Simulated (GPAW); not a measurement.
Band structure of CaBr₂ (P1, 6 atoms in the cell).

```xyz
6
Lattice="6.8081 0.0000 0.0000 0.0000 6.8081 0.0000 0.0000 0.0000 4.3799" Properties=species:S:1:pos:R:3 pbc="T T T"
Ca     0.1239     0.0560     0.0304
Ca     3.3992     3.3428     2.2374
Br     5.4427     1.3492     2.2701
Br     1.3497     5.4999     2.1777
Br     2.0962     2.0178    -0.1053
Br     4.6087     4.7545    -0.0405
```

Method: PBEsol, GPAW PAW datasets PBEsol (made by gpaw-setup) (plane waves; GPAW 25.7.0).

Settings: mode = pw; ecut = 550 eV; xc = PBEsol; kpts = 2 2 3; mesh shift (steps) = 0 0 0; occupations.name = fermi-dirac; occupations.width = 0 eV; nbands = -6; convergence.forces = 0.001 eV/Å; convergence.bands = -4; symmetry.symmorphic = false; symmetry.tolerance = 0.0005; maxiter = 120; bandpath_npoints = 40.

The starting cell comes from a database of computed structures (which also holds hypothetical and non-ambient phases and stackings), without a prior relaxation at this level. Its atoms were displaced at random from the sites of space group no. 136.

**Question.** Predict the gap along the standard path and the places of the band edges.

**Answer.** The gap along the path is 4.33 eV, direct at Γ to within 0.01 eV.

Levels in eV from the top of the valence band on the SCF mesh, bands 21 to 28:
```tsv
point	21	22	23	24	25	26	27	28
Γ	-0.56	-0.35	-0.28	0.00	4.33	4.36	4.82	5.25
X	-0.91	-0.82	-0.46	-0.28	4.73	4.77	5.38	5.45
M	-0.88	-0.81	-0.68	-0.56	4.61	4.69	5.29	5.32
Z	-1.09	-0.92	-0.77	-0.64	5.21	5.34	5.40	5.52
R	-0.93	-0.84	-0.55	-0.49	4.67	4.71	5.60	5.67
A	-0.71	-0.60	-0.44	-0.35	5.06	5.13	5.20	5.31
```
